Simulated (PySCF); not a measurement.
Gas-phase reaction: InBr + InH₂Cl + 2 Cl₂ → BrCl + 2 InHCl₂

Energies from PySCF, thermal terms from the rigid-rotor harmonic-oscillator model, ideal gas at 1 bar. † marks an energy on the PBE0/def2-TZVP geometry and frequencies; other levels use their own. MP2 freezes the core. All species are closed-shell singlets. B3LYP is the form with VWN-RPA correlation. In: scalar-relativistic def2 core potential, no spin-orbit coupling. Br: all electrons, no relativistic terms. InH₂Cl, InHCl₂: computed as isolated molecules; such fragments, hydroxides, amides, oligomers or adducts are transient or little studied in the gas. MP2 isn't extrapolated to the basis-set limit; its ΔH°(298 K) is -396.1 kJ in def2-SVP and -354.9 kJ in def2-TZVPP. The harmonic model lacks anharmonicity and excited electronic states, which grow with temperature; levels with a mode under 35 cm⁻¹ are left out. Soft modes under 120 cm⁻¹ make the harmonic entropy rough for InHCl₂.

```tsv
level	ΔE electronic, kJ	ΔH°(298 K), kJ	ΔS°(298 K), J/K	ΔG°(600 K), kJ
B3LYP/def2-TZVP†	-306	-303	-115	-235
BLYP/def2-TZVP†	-280	-278	-115	-210
MP2/def2-SVP†	-399	-396	-115	-328
MP2/def2-TZVPP†	-357	-355	-115	-287
PBE/def2-SVP	-334	-331	-115	-263
PBE/def2-TZVP†	-307	-305	-115	-237
PBE0/def2-TZVP	-334	-332	-115	-264
r2SCAN/def2-TZVP†	-352	-350	-115	-282
```
ΔH° is lowest at MP2/def2-SVP† and highest at BLYP/def2-TZVP†. No reference value is set beside these.
